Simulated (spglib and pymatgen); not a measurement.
## RbBrF$_{4}$ structure problem

Data:

```cif
data_Br2F8Rb2
_chemical_formula_sum 'Rb2 Br2 F8'
_space_group_name_H-M_alt 'P 1'
_space_group_IT_number 1
_cell_length_a 7.51833
_cell_length_b 7.51833
_cell_length_c 7.51833
_cell_angle_alpha 123.204
_cell_angle_beta 123.204
_cell_angle_gamma 84.535
loop_
_space_group_symop_operation_xyz
  'x, y, z'
loop_
_atom_site_label
_atom_site_type_symbol
_atom_site_fract_x
_atom_site_fract_y
_atom_site_fract_z
_atom_site_occupancy
Rb1 Rb 0.50000 0.50000 0.00000 1
Rb2 Rb 0.00000 0.00000 0.00000 1
Br1 Br 0.00000 0.50000 0.50000 1
Br2 Br 0.50000 0.00000 0.50000 1
F1 F 0.47788 0.97788 0.21958 1
F2 F 0.52212 0.02212 0.78042 1
F3 F 0.97788 0.75830 0.50000 1
F4 F 0.02212 0.24170 0.50000 1
F5 F 0.75830 0.25830 0.78042 1
F6 F 0.24170 0.74170 0.21958 1
F7 F 0.25830 0.47788 0.50000 1
F8 F 0.74170 0.52212 0.50000 1
```

Question: Determine the space group and list the independent atoms.

Answer: Tetragonal, point group 4/mmm, Pearson symbol tI24; the primitive cell holds 12 atoms. Sites, in one of the equivalent choices of origin:

Space group I4/mcm (No. 140); a = b = 7.151 Å, c = 11.127 Å, α = β = γ = 90.00°

| atom | site | symmetry | x | y | z |
|---|---|---|---|---|---|
| Rb | 4c | 4/m.. | 0.0000 | 0.0000 | 0.0000 |
| Br | 4d | m.mm | 0.0000 | 0.5000 | 0.0000 |
| F | 16l | ..m | 0.3598 | 0.1402 | 0.1181 |

The structure is the DFT-relaxed one (GGA, GGA+U or r2SCAN) of Materials Project entry mp-28577. By spglib and pymatgen, symprec 0.01 Å.
